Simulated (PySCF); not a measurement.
B(AsH2)(OMe)2 (C₂H₈AsBO₂), SMILES O(B([AsH2])OC)C. Atoms are numbered in the order given.

```xyz
14

B     -0.1050    -0.5469    -0.0882
As     0.6257     1.2601     0.5751
H      0.9284     0.7322     1.9657
H     -0.7386     1.8050     0.9787
O     -1.0862    -0.6668    -1.0250
C     -1.7749     0.4374    -1.5743
H     -1.0833     1.2461    -1.8689
H     -2.3137     0.0950    -2.4695
H     -2.5079     0.8445    -0.8572
O      0.5071    -1.6677     0.3654
C      0.1287    -2.9438    -0.1315
H      0.2359    -2.9933    -1.2273
H      0.7848    -3.6927     0.3332
H     -0.9195    -3.1729     0.1209
```
Charge 0, spin multiplicity 1.

Geometry: r2SCAN-D4/def2-SVP. One conformer was computed; it need not be the lowest.

The numbers are results of KT2/pcSseg-1 in PySCF, not measurements.

GIAO shieldings, no solvent; atoms listed in one row are averaged. δ = σ(ref) − σ: ¹¹B against BF3 (σ = 89.8 ppm); ⁷⁵As against AsH3 (σ = 1919.7 ppm); ¹H against TMS (σ = 31.47 ppm); ¹⁷O against H2O (σ = 330.4 ppm); ¹³C against TMS (σ = 185.1 ppm), references at their B3LYP-D3(BJ)/def2-TZVP geometries, non-relativistic.

```json
[
 {"nucleus": "¹¹B", "atoms": "B1", "count": "1", "δ (ppm)": "22.1"},
 {"nucleus": "⁷⁵As", "atoms": "As2", "count": "1", "δ (ppm)": "-9.5"},
 {"nucleus": "¹H", "atoms": "H7, H8, H9, H12, H13, H14", "count": "6", "δ (ppm)": "3.98"},
 {"nucleus": "¹H", "atoms": "H3, H4", "count": "2", "δ (ppm)": "2.22"},
 {"nucleus": "¹⁷O", "atoms": "O5", "count": "1", "δ (ppm)": "145.2"},
 {"nucleus": "¹⁷O", "atoms": "O10", "count": "1", "δ (ppm)": "128.8"},
 {"nucleus": "¹³C", "atoms": "C6", "count": "1", "δ (ppm)": "58.5"},
 {"nucleus": "¹³C", "atoms": "C11", "count": "1", "δ (ppm)": "55.0"}
]
```
